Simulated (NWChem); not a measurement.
System meant: CH3CaFN2

The following NWChem deck was run.

```
start job
memory heap 200 mb stack 900 mb global 1100 mb
geometry units angstroms noautoz
  Ca     0.225338    -0.832040     0.000000
  F      0.035952    -2.804200     0.000000
  C      0.322315     1.836451     0.000000
  N      0.300439     1.180648    -1.150395
  N      0.300439     1.180648     1.150395
  H      0.359096     2.945494     0.000000
  H      0.321303     1.791960    -1.958324
  H      0.321303     1.791960     1.958324
end
basis spherical
  * library def2-svp
end
dft
  xc pbe0
  iterations 4
  mulliken
end
task dft energy
```

End of the output:

```
    Atom       Charge   Shell Charges
 -----------   ------   -------------------------------------------------------
    1 Ca  20    19.34   2.00  2.00  1.88  0.24  0.06  5.99  5.80  0.52  0.33  0.53
    2 F    9     9.41   1.98  1.03  0.82  3.22  2.36  0.00
    3 C    6     5.91   1.96  0.59  0.28  1.81  1.06  0.19
    4 N    7     7.24   1.97  0.75  0.47  2.25  1.77  0.04
    5 N    7     7.24   1.97  0.75  0.47  2.25  1.77  0.04
    6 H    1     0.99   0.65  0.28  0.07
    7 H    1     0.93   0.60  0.21  0.13
    8 H    1     0.93   0.60  0.21  0.13

 center of mass
 --------------
 x =   0.00098210 y =   0.17702377 z =   0.00000000

 moments of inertia (a.u.)
 ------------------
        1112.127404335655           0.000000000000           0.000000000000
           0.000000000000         160.282053887788           0.000000000000
           0.000000000000           0.000000000000         952.487433104836

     Multipole analysis of the density
     ---------------------------------

     L   x y z        total         alpha         beta         nuclear
     -   - - -        -----         -----         ----         -------
     0   0 0 0     -0.000000    -26.000000    -26.000000     52.000000

     1   1 0 0      0.113378      0.056689      0.056689     -0.000000
     1   0 1 0     -1.631718     -0.815859     -0.815859      0.000000
     1   0 0 1      0.000000      0.000000      0.000000      0.000000

     2   2 0 0    -26.749017    -13.456582    -13.456582      0.164147
     2   1 1 0      0.522502     -0.053913     -0.053913      0.630328
     2   1 0 1      0.000000      0.000000      0.000000      0.000000
     2   0 2 0    -35.938956   -265.699610   -265.699610    495.460264
     2   0 1 1     -0.000000     -0.000000     -0.000000      0.000000
     2   0 0 2    -26.335205    -59.944594    -59.944594     93.553982

 ------------------------------------------------------------------------
 dft energy failed                                                                                  0
 ------------------------------------------------------------------------
 ------------------------------------------------------------------------
  current input line :
    21: task dft energy
 ------------------------------------------------------------------------
 ------------------------------------------------------------------------
 This type of error is most commonly associated with calculations not reaching convergence criteria
 ------------------------------------------------------------------------
 For more information see the NWChem manual at https://nwchemgit.github.io

0:dft energy failed:Received an Error in Communication
```

Task: What is wrong, and how is it mended?

Result: The run did not converge; its last values are not results. Cause: the SCF was allowed too few iterations. This input runs:
```
start job
memory heap 200 mb stack 900 mb global 1100 mb
geometry units angstroms noautoz
  Ca     0.225338    -0.832040     0.000000
  F      0.035952    -2.804200     0.000000
  C      0.322315     1.836451     0.000000
  N      0.300439     1.180648    -1.150395
  N      0.300439     1.180648     1.150395
  H      0.359096     2.945494     0.000000
  H      0.321303     1.791960    -1.958324
  H      0.321303     1.791960     1.958324
end
basis spherical
  * library def2-svp
end
dft
  xc pbe0
  iterations 150
  mulliken
end
task dft energy
```
It converges to -926.27299 Ha (PBE0/def2-SVP).
